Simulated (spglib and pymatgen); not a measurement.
**Cs₃PO₄ in Pnma**

Space group Pnma (No. 62); a = 12.2658 Å, b = 8.9250 Å, c = 6.4516 Å, α = β = γ = 90.00°

| atom | site | symmetry | x | y | z |
|---|---|---|---|---|---|
| Cs | 4c | .m. | 0.4228 | 0.2500 | 0.3585 |
| Cs | 8d | 1 | 0.1452 | 0.5075 | 0.3189 |
| P | 4c | .m. | 0.1130 | 0.2500 | 0.7289 |
| O | 8d | 1 | 0.1064 | 0.1070 | 0.8648 |
| O | 4c | .m. | 0.2218 | 0.2500 | 0.6056 |
| O | 4c | .m. | 0.0170 | 0.2500 | 0.5712 |

### Question
Expand the sites to the full conventional cell.

### Answer
32 atoms, in fractional coordinates:

```
atom       x       y       z
----  ------  ------  ------
Cs    0.0772  0.7500  0.8585
Cs    0.4228  0.2500  0.3585
Cs    0.5772  0.7500  0.6415
Cs    0.9228  0.2500  0.1415
Cs    0.1452  0.5075  0.3189
Cs    0.1452  0.9925  0.3189
Cs    0.3548  0.0075  0.8189
Cs    0.3548  0.4925  0.8189
Cs    0.6452  0.5075  0.1811
Cs    0.6452  0.9925  0.1811
Cs    0.8548  0.0075  0.6811
Cs    0.8548  0.4925  0.6811
P     0.1130  0.2500  0.7289
P     0.3870  0.7500  0.2289
P     0.6130  0.2500  0.7711
P     0.8870  0.7500  0.2711
O     0.1064  0.1070  0.8648
O     0.1064  0.3930  0.8648
O     0.3936  0.6070  0.3648
O     0.3936  0.8930  0.3648
O     0.6064  0.1070  0.6352
O     0.6064  0.3930  0.6352
O     0.8936  0.6070  0.1352
O     0.8936  0.8930  0.1352
O     0.2218  0.2500  0.6056
O     0.2782  0.7500  0.1056
O     0.7218  0.2500  0.8944
O     0.7782  0.7500  0.3944
O     0.0170  0.2500  0.5712
O     0.4830  0.7500  0.0712
O     0.5170  0.2500  0.9288
O     0.9830  0.7500  0.4288
```

The structure is the DFT-relaxed one (GGA, GGA+U or r2SCAN) of Materials Project entry mp-559808. Analysis: spglib and pymatgen, 0.01 Å.
